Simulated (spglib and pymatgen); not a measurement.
A powder of VI3 is hexagonal.

Simulated powder pattern, Cu Kα, λ = 1.54184 Å (kinematic, ideal powder, no thermal factors, no anomalous dispersion; the 18 strongest lines at most, above 1 %, up to 2θ = 90°):

```json
[
 {"2θ (°)": "9.61", "I/Imax (%)": "100"},
 {"2θ (°)": "19.28", "I/Imax (%)": "66"},
 {"2θ (°)": "25.60", "I/Imax (%)": "85"},
 {"2θ (°)": "26.14", "I/Imax (%)": "53"},
 {"2θ (°)": "29.10", "I/Imax (%)": "16"},
 {"2θ (°)": "31.17", "I/Imax (%)": "70"},
 {"2θ (°)": "35.14", "I/Imax (%)": "26"},
 {"2θ (°)": "35.55", "I/Imax (%)": "12"},
 {"2θ (°)": "38.23", "I/Imax (%)": "84"},
 {"2θ (°)": "43.16", "I/Imax (%)": "42"},
 {"2θ (°)": "49.81", "I/Imax (%)": "23"},
 {"2θ (°)": "51.58", "I/Imax (%)": "30"},
 {"2θ (°)": "56.71", "I/Imax (%)": "18"},
 {"2θ (°)": "61.51", "I/Imax (%)": "19"},
 {"2θ (°)": "65.99", "I/Imax (%)": "16"},
 {"2θ (°)": "74.43", "I/Imax (%)": "20"},
 {"2θ (°)": "77.02", "I/Imax (%)": "15"},
 {"2θ (°)": "88.37", "I/Imax (%)": "15"}
]
```

**Question.** What lattice and cell parameters give these lines?

**Answer.** Centring P, a = 10.631 Å, b = 10.631 Å, c = 3.670 Å, α = 90.00°, β = 90.00°, γ = 120.00°. Lines: 9.61° (1 0 -1 0), 19.28° (2 0 -2 0), 25.60° (2 1 -3 0), 26.14° (1 0 -1 1), 29.10° (3 0 -3 0), 31.17° (2 0 -2 1), 35.14° (3 1 -4 0), 35.55° (2 1 -3 1), 38.23° (3 0 -3 1), 43.16° (3 1 -4 1), 49.81° (3 2 -5 1), 51.58° (3 3 -6 0), 56.71° (2 1 -3 2), 61.51° (5 1 -6 1), 65.99° (6 0 -6 1), 74.43° (3 3 -6 2), 77.02° (5 3 -8 1)+(7 0 -7 1), 88.37° (6 3 -9 1). The structure behind the pattern has space group P6₃/mmc (No. 194); the lines alone need not fix it.

Structure: Materials Project mp-865493, relaxed with DFT. By spglib and pymatgen, symprec 0.01 Å.
